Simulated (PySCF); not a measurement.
Gas-phase reaction: 2 SbCl3 + 6 F = 2 SbF3 + 3 Cl2

Method: PySCF energies plus ideal-gas RRHO corrections (1 bar). † marks an energy on the PBE0/def2-TZVP geometry and frequencies. CCSD(T) freezes the core. Open shells (unrestricted): F (multiplicity 2, electronic degeneracy 6); the rest are closed-shell singlets. Spin-orbit splitting is ignored; it lowers the true energy and changes the entropy of F. Sb: scalar-relativistic def2 core potential, no spin-orbit coupling. CCSD(T) isn't extrapolated to the basis-set limit; its ΔH°(298 K) is -1220.7 kJ in def2-SVP and -1413.5 kJ in def2-TZVPP. The harmonic model lacks anharmonicity and excited electronic states, which grow with temperature; levels with a mode under 35 cm⁻¹ are left out. Soft modes under 120 cm⁻¹ make the harmonic entropy rough for SbCl3.

ΔH° and ΔS° at 298 K: BLYP/def2-TZVP† -1587 kJ, -368 J/K; CCSD(T)/def2-SVP† -1221 kJ, -368 J/K; CCSD(T)/def2-TZVPP† -1413 kJ, -368 J/K; M06-2X/def2-TZVP† -1498 kJ, -368 J/K.

Problem. With the heat capacities included, give log10 K (1 bar) at 500, 1000, 1600, 1800, 2500 K from BLYP/def2-TZVP†, CCSD(T)/def2-SVP†, CCSD(T)/def2-TZVPP†, M06-2X/def2-TZVP†.

Solution. 
| T (K) | BLYP/def2-TZVP† | CCSD(T)/def2-SVP† | CCSD(T)/def2-TZVPP† | M06-2X/def2-TZVP† |
|---|---|---|---|---|
| 500 | 146.4 | 108.1 | 128.2 | 137.0 |
| 1000 | 62.9 | 43.8 | 53.8 | 58.2 |
| 1600 | 31.4 | 19.5 | 25.8 | 28.5 |
| 1800 | 25.6 | 14.9 | 20.5 | 23.0 |
| 2500 | 12.4 | 4.8 | 8.8 | 10.5 |
